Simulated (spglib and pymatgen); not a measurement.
## Li$_{2}$Mg$_{2}$Si$_{4}$O$_{11}$ structure problem

Li$_{2}$Mg$_{2}$Si$_{4}$O$_{11}$: triclinic, a = 6.9605 Å, b = 7.5025 Å, c = 8.7520 Å, α = 99.46°, β = 101.06°, γ = 104.81°.

Give the spacings of the planes (3 -1 1) and (3 0 -2) and the angle between them.

d(3 -1 1) = 2.101 Å, d(3 0 -2) = 2.158 Å, angle between normals 44.3°; both lie in the zone [293].

Compute d for (-1 0 3) and (2 1 -1) and their interplanar angle.

d(-1 0 3) = 2.828 Å, d(2 1 -1) = 2.790 Å, angle between normals 114.9°; both lie in the zone [-3 5 -1].

Compute d for (1 3 -1) and (-2 3 2) and their interplanar angle.

d(1 3 -1) = 2.109 Å, d(-2 3 2) = 1.947 Å, angle between normals 61.9°; both lie in the zone [101].

Structure: Materials Project mp-561336, relaxed with DFT. Analysis: spglib and pymatgen, 0.01 Å.
